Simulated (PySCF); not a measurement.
Gas-phase reaction: 2 HF → F2 + H2

Computed with PySCF and rigid-rotor harmonic-oscillator thermochemistry at 1 bar. The comparison is the NASA 1993 polynomial table, which mixes measured and estimated data. † marks an energy on the PBE0/def2-TZVP geometry and frequencies. All species are closed-shell singlets. B3LYP is the form with VWN-RPA correlation.

ωB97M-V/def2-TZVP† gives ΔH°(298 K) = 522.5 kJ.

Task: What does B3LYP/def2-TZVP† give, and where does the table lie?

Result: B3LYP/def2-TZVP†: 513.7 kJ. Table: 545.1 kJ.
